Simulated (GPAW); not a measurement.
**A computed optical spectrum**

Method: GPAW, LDA, RPA, without spin-orbit coupling, line width 0.15 eV (Lorentzian); metals get a typed carrier damping. The response is along the first axis of the cell.

```tsv
E (eV)	Im ε
0.00	0.00
0.25	0.02
0.50	0.03
0.75	0.05
1.00	0.08
1.25	0.12
1.50	0.21
1.75	0.54
2.00	0.58
2.25	0.68
2.50	1.85
2.75	1.28
3.00	1.66
3.25	1.98
3.50	2.51
3.75	4.55
4.00	4.38
4.25	4.96
4.50	7.00
4.75	5.24
5.00	5.13
5.25	6.80
5.50	8.37
5.75	10.37
6.00	9.32
6.25	10.18
6.50	7.69
6.75	5.23
7.00	4.53
7.25	5.25
7.50	5.84
7.75	6.02
8.00	5.63
8.25	4.98
8.50	4.46
8.75	4.11
9.00	3.33
9.25	3.35
9.50	2.85
9.75	2.39
10.00	2.31
10.25	2.23
10.50	2.46
10.75	2.24
11.00	2.04
11.25	1.70
11.50	1.66
11.75	1.51
12.00	1.64
```

Problem. All candidates were run at this level. Which one is shown?
A. KZnF3 (Pm-3m)
B. K2S (Fm-3m)
C. MoS2 (P6_3/mmc)
D. ZnS (F-43m)

Solution. D. ZnS (F-43m): ε∞ = 6.03 along the first axis, strongest peak along the first axis at 5.78 eV. The others: MoS2 (P6_3/mmc), ε∞ = 14.05 along the first axis, strongest peak along the first axis at 2.94 eV; K2S (Fm-3m), ε∞ = 3.01 along the first axis, strongest peak along the first axis at 5.33 eV; KZnF3 (Pm-3m), ε∞ = 2.31 along the first axis, strongest peak along the first axis at 12.96 eV.

Measured cost of this study's runs, whether or not they are used above (GPAW, LDA, cutoff 500 eV), on shared hosts:

| run | formula | atoms | k-mesh | local-field cutoff | hardware | runs | wall time |
| --- | --- | --- | --- | --- | --- | --- | --- |
| SCF | ZnS | 2 | 7×7×7 | – | 1 thread of Arm Neoverse V1 | 7 | 4.6 to 7.5 s each |
| states at fixed density | ZnS | 2 | 11×11×11 | – | 1 thread of Arm Neoverse V1 | 7 | 31 to 62 s each |
| dielectric function | ZnS | 2 | 11×11×11 | 50 eV | 1 thread of Arm Neoverse V1 | 1 | 5.4 s |
| SCF | MoS2 | 6 | 9×9×2 | – | 1 thread of Arm Neoverse V1 | 1 | 47 s |
| states at fixed density | MoS2 | 6 | 12×12×3 | – | 1 thread of Arm Neoverse V1 | 1 | 13 min |
| dielectric function | MoS2 | 6 | 12×12×3 | 50 eV | 1 thread of Arm Neoverse V1 | 1 | 86 s |
| SCF | K2S | 3 | 5×5×5 | – | 1 thread of Arm Neoverse V1 | 1 | 7.6 s |
| states at fixed density | K2S | 3 | 16×16×16 | – | 1 thread of Arm Neoverse V1 | 1 | 11 min |
| dielectric function | K2S | 3 | 16×16×16 | 50 eV | 1 thread of Arm Neoverse V1 | 1 | 85 s |
| SCF | KZnF3 | 5 | 6×6×6 | – | 1 thread of Arm Neoverse V2 | 1 | 14 s |
| states at fixed density | KZnF3 | 5 | 8×8×8 | – | 1 thread of Arm Neoverse V2 | 1 | 59 s |
| dielectric function | KZnF3 | 5 | 8×8×8 | 50 eV | 1 thread of Arm Neoverse V2 | 1 | 9.9 s |
| states at fixed density | KZnF3 | 5 | 6×6×6 | – | 1 thread of Arm Neoverse V2 | 1 | 37 s |

Each time is that of one step. Some steps read the files of earlier runs, which need not all be listed here.

[Logs are printed without paths, hosts, clocks, repeated set-up lines and the standing remarks that a program may print on its own settings, such as how far it seeks lower states.]
